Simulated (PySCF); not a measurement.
Gas-phase reaction: N₂H₂ + AlH₃ + 2 AlCl₂ = 2 AlCl₂NH₂ + AlH

Method: PySCF energies (xtb for GFN2) plus ideal-gas RRHO corrections (1 bar). † marks an energy on the PBE0/def2-TZVP geometry and frequencies; other levels use their own. MP2 and CCSD(T) freeze the core. 6-31G* has spherical d functions here. Open shells (unrestricted): AlCl₂ (multiplicity 2); the rest are closed-shell singlets. GFN2 has no spin-polarisation term. B3LYP is the form with VWN-RPA correlation. AlH₃, AlCl₂NH₂: computed as isolated molecules; such fragments, hydroxides, amides, oligomers or adducts are transient or little studied in the gas. MP2 isn't extrapolated to the basis-set limit; its ΔH°(298 K) is -581.0 kJ in def2-SVP and -618.4 kJ in def2-TZVPP. CCSD(T) isn't extrapolated to the basis-set limit; its ΔH°(298 K) is -566.4 kJ in def2-SVP and -605.3 kJ in def2-TZVPP. The harmonic model lacks anharmonicity and excited electronic states, which grow with temperature; levels with a mode under 35 cm⁻¹ are left out.

```
level               ΔE electronic, kJ  ΔH°(298 K), kJ  ΔS°(298 K), J/K  ΔG°(1200 K), kJ
------------------  -----------------  --------------  ---------------  ---------------
B3LYP/6-31G*                     -555            -531             -172             -342
CCSD(T)/def2-SVP†                -590            -566             -172             -378
GFN2-xTB                         -454            -431             -167             -249
HF/def2-TZVP†                    -544            -521             -172             -332
MP2/def2-SVP†                    -605            -581             -172             -392
PBE/def2-SVP                     -563            -539             -169             -353
PBE/def2-TZVP†                   -572            -548             -172             -359
PBE0/def2-SVP†                   -591            -567             -172             -378
PBE0/def2-TZVP                   -597            -573             -172             -384
LDA/def2-TZVP†                   -644            -620             -172             -431
ωB97M-V/def2-TZVP†               -641            -617             -172             -429
```
ΔH° is lowest at LDA/def2-TZVP† and highest at GFN2-xTB. No reference value is set beside these.
